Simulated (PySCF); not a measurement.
C2H3ClO2Si. Atoms are numbered in the order given.

```xyz
9

Cl     2.0116    -0.4505     0.0000
Si     0.2893     0.6557     0.0000
O     -0.7458     0.2065     1.2459
C     -1.8214    -0.4309     0.6697
C     -1.8214    -0.4309    -0.6697
O     -0.7458     0.2065    -1.2459
H      0.6520     2.0825     0.0000
H     -2.5549    -0.8684     1.3448
H     -2.5549    -0.8684    -1.3448
```
Charge 0, spin multiplicity 1.

Geometry: PBE0-D3(BJ)/def2-SVP. This is a generated structure with no PubChem entry under its InChIKey; it may be hypothetical.

Vertical ionisation energy (IE) and electron affinity (EA) in eV. Rows of orbital energies are one-electron estimates. Where ΔSCF, EOM or ADC give a negative EA the extra electron is unbound and the value depends on the basis.

```tsv
level	IE	EA
−ε(HOMO), −ε(LUMO), B3LYP/def2-TZVP (PySCF)	…	…
−ε(HOMO), −ε(LUMO), PBE/def2-TZVP (PySCF)	5.34	0.75
```

Q: Complete the blanks. (The exact figures need the calculation; the answer reports its results.)

A: 
- −ε(HOMO), −ε(LUMO), B3LYP/def2-TZVP (PySCF), IE: 6.33
- −ε(HOMO), −ε(LUMO), B3LYP/def2-TZVP (PySCF), EA: 0.03
